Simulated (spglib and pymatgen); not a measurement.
# BaPrFeCuO$_{5}$ structure problem

The cell below is in an arbitrary setting: basis, origin, orientation and order of atoms are not standard.

```xyz
9
Lattice="-6.4055 -6.1680 -0.6362 -4.2885 -5.2966 -5.7475 -2.9733 -7.0051 -2.4257" Properties=species:S:1:pos:R:3 pbc="T T T"
Ba    -8.9862   -10.9883    -5.2268
Cu    -2.8996    -3.5136    -1.4317
Fe    -4.4676    -7.2077    -2.7108
O     -7.5162    -9.9287    -2.9032
O     -3.7763    -5.5789    -2.1468
O     -5.3160    -6.8030    -4.5274
O     -6.3745    -7.2387    -1.9717
O     -6.4578    -9.4930    -5.4588
Pr   -10.5603   -14.6969    -6.5110
```

**Question.** Find the space group, the conventional cell and the occupied Wyckoff positions.

**Answer.** Tetragonal, point group 4mm, Pearson symbol tP9; the primitive cell holds 9 atoms. Sites, in one of the equivalent choices of origin:

Space group P4mm (No. 99); a = b = 3.960 Å, c = 7.987 Å, α = β = γ = 90.00°

```json
[
 {"atom": "Ba", "site": "1b", "symmetry": "4mm", "x": "0.5000", "y": "0.5000", "z": "0.7647"},
 {"atom": "Pr", "site": "1b", "symmetry": "4mm", "x": "0.5000", "y": "0.5000", "z": "0.2353"},
 {"atom": "Fe", "site": "1a", "symmetry": "4mm", "x": "0.0000", "y": "0.0000", "z": "0.4861"},
 {"atom": "Cu", "site": "1a", "symmetry": "4mm", "x": "0.0000", "y": "0.0000", "z": "0.0135"},
 {"atom": "O", "site": "2c", "symmetry": "2mm.", "x": "0.0000", "y": "0.5000", "z": "0.0379"},
 {"atom": "O", "site": "2c", "symmetry": "2mm.", "x": "0.0000", "y": "0.5000", "z": "0.4219"},
 {"atom": "O", "site": "1a", "symmetry": "4mm", "x": "0.0000", "y": "0.0000", "z": "0.7186"}
]
```

The structure is the DFT-relaxed one (GGA, GGA+U or r2SCAN) of Materials Project entry mp-1206136. Worked out with spglib and pymatgen to 0.01 Å.
